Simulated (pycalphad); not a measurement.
All values are pycalphad results on the COST 507 light-alloy database (1999) (1 atm), not direct measurements. The database dates from 1999; later assessments differ in places, in temperatures and in the compounds included. Amounts are mole fractions of atoms.

Problem. Give the equilibrium state of Cu-46.2Zn (at.%) at 1150 K.

Solution. 
```
T = 1150.00 K, P = 101325 Pa, N = 1 mol of atoms
G = -75725 J/mol, H = 23565 J/mol, S = 86.34 J/(mol K)  (SER reference)
chemical potentials (J/mol): Cu -66633, Zn -86312
phase             fraction      x(Cu)      x(Zn)
LIQUID              0.9053     0.5357     0.4643
BCC_A2              0.0947     0.5598     0.4402
```

BCC_A2 is bcc.
